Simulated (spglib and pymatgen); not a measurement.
# TiP$_{2}$PbO$_{8}$: a form to analyse

TiP$_{2}$PbO$_{8}$: monoclinic, a = 16.8781 Å, b = 5.2329 Å, c = 8.3208 Å, α = 90.00°, β = 116.06°, γ = 90.00°.

Question: Compute d for (0 -1 3) and (110) and their interplanar angle.

Answer: d(0 -1 3) = 2.250 Å, d(110) = 4.947 Å, angle between normals 106.1°; both lie in the zone [-3 3 1].

Question: Give the spacings of the planes (133) and (032) and the angle between them.

Answer: d(133) = 1.390 Å, d(032) = 1.581 Å, angle between normals 12.8°; both lie in the zone [-3 -2 3].

Question: Compute d for (1 -1 3) and (-1 3 1) and their interplanar angle.

Answer: d(1 -1 3) = 2.107 Å, d(-1 3 1) = 1.707 Å, angle between normals 104.2°; both lie in the zone [-5 -2 1].

Structure: Materials Project mp-1191155, relaxed with DFT. (spglib and pymatgen; tolerance 0.01 Å.)
